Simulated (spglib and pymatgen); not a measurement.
Ca(MnAs)$_{2}$ in P-3m1

Space group P-3m1 (No. 164); a = 4.0003 Å, b = 4.0003 Å, c = 6.9955 Å, α = 90.00°, β = 90.00°, γ = 120.00°

| atom | site | symmetry | x | y | z |
|---|---|---|---|---|---|
| Ca | 1a | -3m. | 0.0000 | 0.0000 | 0.0000 |
| Mn | 2d | 3m. | 0.6667 | 0.3333 | 0.3841 |
| As | 2d | 3m. | 0.3333 | 0.6667 | 0.2709 |

The cell is strained by +2 % along [010]; perpendicular directions and fractional coordinates are kept.

Problem. What space group results, and how do the sites split?

Solution. Monoclinic, point group 2/m (order 4, from 12), Pearson symbol mS10. Sites in one of the equivalent settings:

Space group C2/m (No. 12); a = 6.9288 Å, b = 4.0803 Å, c = 6.9955 Å, α = 90.00°, β = 90.00°, γ = 90.00°

```
atom  site  symmetry       x       y       z
----  ----  --------  ------  ------  ------
Ca      2a       2/m  0.0000  0.0000  0.0000
Mn      4i         m  0.3333  0.0000  0.3841
As      4i         m  0.1667  0.5000  0.2709
```

Coordinates from mp-5498 of the Materials Project (computed, not measured). Analysis: spglib and pymatgen, 0.01 Å.
